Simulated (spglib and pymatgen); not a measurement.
## Nb$_{6}$HSI$_{9}$ structure problem

Here is the system:

```xyz
34
Lattice="10.5507 0.0000 0.0000 -4.3189 9.7997 0.0000 -3.1423 -4.7811 10.3642" Properties=species:S:1:pos:R:3 pbc="T T T"
Nb     0.9734     0.3428     1.8251
Nb     2.1160     4.6757     8.5391
Nb     6.1945     7.6507     0.4394
Nb    -3.1051    -2.6322     9.9248
Nb     8.7042     0.2243     0.8903
Nb    -5.6148     4.7942     9.4739
Nb     0.0342    -1.0865     4.9044
Nb     3.0552     6.1050     5.4599
Nb     7.7584    -1.2115     4.0027
Nb    -4.6690     6.2300     6.3616
Nb     5.2801     6.2819     3.4046
Nb    -2.1907    -1.2633     6.9596
H     -1.5712    -2.3906     5.1821
H      0.0000     0.0000     0.0000
S      5.4620     8.5493     2.5683
S     -2.3726    -3.5307     7.7960
I      0.3235     2.8622     9.8170
I      2.7659     2.1563     0.5472
I      0.8451     4.3166     5.9719
I      2.2443     0.7020     4.3924
I     -1.8065     1.1244     5.4630
I      4.8959     3.8942     4.9012
I      6.1234     4.8375     1.0592
I     -3.0340     0.1811     9.3050
I     -1.5772     7.9069     1.2437
I      4.6666    -2.8884     9.1205
I      6.1753     0.4797     2.2698
I     -3.0859     4.5388     8.0945
I     -0.8135     2.6211     2.2356
I      3.9029     2.3975     8.1287
I     -2.5585     6.4001     4.4463
I      5.6479    -1.3816     5.9180
I      2.4584     6.1686     2.6688
I      0.6310    -1.1500     7.6954
```

### Question
Reduce this cell to its standard setting and name the space group.

### Answer
Triclinic, point group -1, Pearson symbol aP34; the primitive cell holds 34 atoms. Sites, in one of the equivalent choices of origin:

Space group P-1 (No. 2); a = 10.5507 Å, b = 10.7092 Å, c = 11.8385 Å, α = 105.22°, β = 105.39°, γ = 113.78°

```tsv
atom	site	symmetry	x	y	z
Nb	2i	1	0.1942	0.1209	0.1761
Nb	2i	1	0.0722	0.1986	0.9576
Nb	2i	1	0.8771	0.0648	0.0859
Nb	2i	1	0.1933	0.1200	0.4732
Nb	2i	1	0.8769	0.0648	0.3862
Nb	2i	1	0.0737	0.1987	0.6715
H	1b	-1	0.0000	0.0000	0.5000
H	1a	-1	0.0000	0.0000	0.0000
S	2i	1	0.0019	0.0067	0.7522
I	2i	1	0.3785	0.2458	0.0528
I	2i	1	0.4529	0.2784	0.4238
I	2i	1	0.1380	0.3719	0.5271
I	2i	1	0.8333	0.5435	0.1022
I	2i	1	0.2405	0.8654	0.1200
I	2i	1	0.7143	0.1558	0.2190
I	2i	1	0.1397	0.3727	0.2157
I	2i	1	0.7617	0.1376	0.5710
I	2i	1	0.3812	0.2449	0.7425
```

Coordinates from mp-1210167 of the Materials Project (computed, not measured). Analysis: spglib and pymatgen, 0.01 Å.
